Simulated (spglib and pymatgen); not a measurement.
# RbSc(MoO4)2: a form to analyse

```cif
data_Mo2O8RbSc
_chemical_formula_sum 'Rb1 Sc1 Mo2 O8'
_space_group_name_H-M_alt 'P-3m1'
_space_group_IT_number 164
_space_group_name_Hall '-P 3 2"'
_cell_length_a 5.90598
_cell_length_b 5.90598
_cell_length_c 7.80396
_cell_angle_alpha 90.000
_cell_angle_beta 90.000
_cell_angle_gamma 120.000
loop_
_atom_site_label
_atom_site_type_symbol
_atom_site_symmetry_multiplicity
_atom_site_Wyckoff_symbol
_atom_site_fract_x
_atom_site_fract_y
_atom_site_fract_z
_atom_site_occupancy
Rb1 Rb 1 a 0.00000 0.00000 0.00000 1
Sc1 Sc 1 b 0.00000 0.00000 0.50000 1
Mo1 Mo 2 d 0.33333 0.66667 0.26603 1
O1 O 6 i 0.16501 0.33002 0.33786 1
O2 O 2 d 0.33333 0.66667 0.04203 1
```

Problem. Compute the powder pattern for Cu Kα radiation (λ = 1.54184 Å).

Solution. Simulated powder pattern, Cu Kα, λ = 1.54184 Å (kinematic, ideal powder, no thermal factors, no anomalous dispersion; the 30 strongest lines at most, above 1 %, up to 2θ = 90°):

```
2θ (°)  I/Imax (%)                    hkl
------  ----------  ---------------------
20.76          100  (0 1 -1 1)+(1 0 -1 1)
28.78           46  (1 0 -1 2)+(0 1 -1 2)
30.27           49             (1 1 -2 0)
32.42          4.1             (1 1 -2 1)
34.48          5.4                 (0003)
36.99          7.7  (2 0 -2 1)+(0 2 -2 1)
38.84          9.2  (1 0 -1 3)+(0 1 -1 3)
42.25           21  (2 0 -2 2)+(0 2 -2 2)
46.55          3.3                 (0004)
48.51           19  (1 2 -3 1)+(2 1 -3 1)
50.01          5.3  (2 0 -2 3)+(0 2 -2 3)
50.04          2.7  (0 1 -1 4)+(1 0 -1 4)
52.85           17  (2 1 -3 2)+(1 2 -3 2)
53.77          9.3             (3 0 -3 0)
56.54           17             (1 1 -2 4)
59.58          5.3  (2 1 -3 3)+(1 2 -3 3)
62.18          3.3  (0 1 -1 5)+(1 0 -1 5)
62.95          9.9             (2 2 -4 0)
67.06          6.8  (3 1 -4 1)+(1 3 -4 1)
70.65          6.8  (1 3 -4 2)+(3 1 -4 2)
70.71          4.8  (2 0 -2 5)+(0 2 -2 5)
73.81          7.5  (0 3 -3 4)+(3 0 -3 4)
75.41          3.4  (1 0 -1 6)+(0 1 -1 6)
76.49          2.6  (1 3 -4 3)+(3 1 -4 3)
78.76          3.0  (0 4 -4 2)+(4 0 -4 2)
78.81          3.3  (1 2 -3 5)+(2 1 -3 5)
81.81          4.0             (2 2 -4 4)
83.27          3.7  (2 3 -5 1)+(3 2 -5 1)
86.64          4.0  (3 2 -5 2)+(2 3 -5 2)
87.37          4.7             (4 1 -5 0)
```

The structure is the DFT-relaxed one (GGA, GGA+U or r2SCAN) of Materials Project entry mp-1209180. Analysis: spglib and pymatgen, 0.01 Å.
